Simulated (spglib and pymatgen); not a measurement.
Simulated powder pattern, Fe Kα, λ = 1.93735 Å (kinematic, ideal powder, no thermal factors, no anomalous dispersion; the 14 strongest lines at most, above 1 %, up to 2θ = 90°):

| 2θ (°) | I/Imax (%) |
|---|---|
| 21.92 | 19 |
| 24.25 | 100 |
| 25.49 | 45 |
| 31.86 | 33 |
| 32.98 | 17 |
| 35.77 | 29 |
| 36.08 | 18 |
| 38.79 | 54 |
| 44.70 | 26 |
| 53.35 | 19 |
| 53.69 | 13 |
| 53.88 | 14 |
| 61.33 | 11 |
| 66.59 | 12 |

Question: Pick the candidate that matches the pattern.
A. CsAuCl4, C2/c (No. 15), a = 13.0525 Å, b = 6.2552 Å, c = 9.8928 Å, α = γ = 90.00°, β = 104.84°
B. CsAuCl3, I4/mmm (No. 139), a = b = 7.4650 Å, c = 10.9792 Å, α = β = γ = 90.00°
C. Cs2PdCl4, P4/mmm (No. 123), a = b = 7.5092 Å, c = 4.6735 Å, α = β = γ = 90.00°
D. CsPbCl3, Amm2 (No. 38), a = 5.7636 Å, b = 11.1183 Å, c = 11.1344 Å, α = β = γ = 90.00°

Answer: A, CsAuCl4, C2/c (No. 15), a = 13.0525 Å, b = 6.2552 Å, c = 9.8928 Å, α = γ = 90.00°, β = 104.84°

Other candidates: CsAuCl3, DFT-relaxed, Materials Project mp-23484; Cs2PdCl4, DFT-relaxed, Materials Project mp-1078085; CsPbCl3, DFT-relaxed, Materials Project mp-675524.

Structure: Materials Project mp-1095499, relaxed with DFT. (spglib and pymatgen; tolerance 0.01 Å.)
